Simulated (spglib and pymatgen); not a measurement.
A powder of HoZnSn2 is tetragonal.

Simulated powder pattern, Cu Kα, λ = 1.54184 Å (kinematic, ideal powder, no thermal factors, no anomalous dispersion; the 18 strongest lines at most, above 1 %, up to 2θ = 90°):

| 2θ (°) | I/Imax (%) |
|---|---|
| 22.29 | 4.1 |
| 27.18 | 5.8 |
| 27.32 | 6.4 |
| 30.37 | 6.1 |
| 34.20 | 7.1 |
| 34.31 | 100 |
| 36.52 | 14 |
| 41.40 | 34 |
| 50.23 | 4.2 |
| 50.89 | 7.2 |
| 56.37 | 16 |
| 59.99 | 11 |
| 64.32 | 6.2 |
| 67.61 | 6.1 |
| 70.35 | 4.7 |
| 70.96 | 23 |
| 72.31 | 7.4 |
| 85.04 | 5.7 |

### Question
What lattice and cell parameters give these lines?

### Answer
Centring P, a = 4.3619 Å, b = 4.3619 Å, c = 9.8424 Å, α = 90.00°, β = 90.00°, γ = 90.00°. Lines: 22.29° (101), 27.18° (003), 27.32° (102), 30.37° (111), 34.20° (103), 34.31° (112), 36.52° (004), 41.40° (200), 50.23° (203), 50.89° (105), 56.37° (204), 59.99° (220), 64.32° (116), 67.61° (215), 70.35° (107), 70.96° (312), 72.31° (224), 85.04° (217). The structure behind the pattern has space group P4/nmm, origin choice 1 (No. 129); the lines alone need not fix it.

The structure is the DFT-relaxed one (GGA, GGA+U or r2SCAN) of Materials Project entry mp-1079397. Analysis: spglib and pymatgen, 0.01 Å.
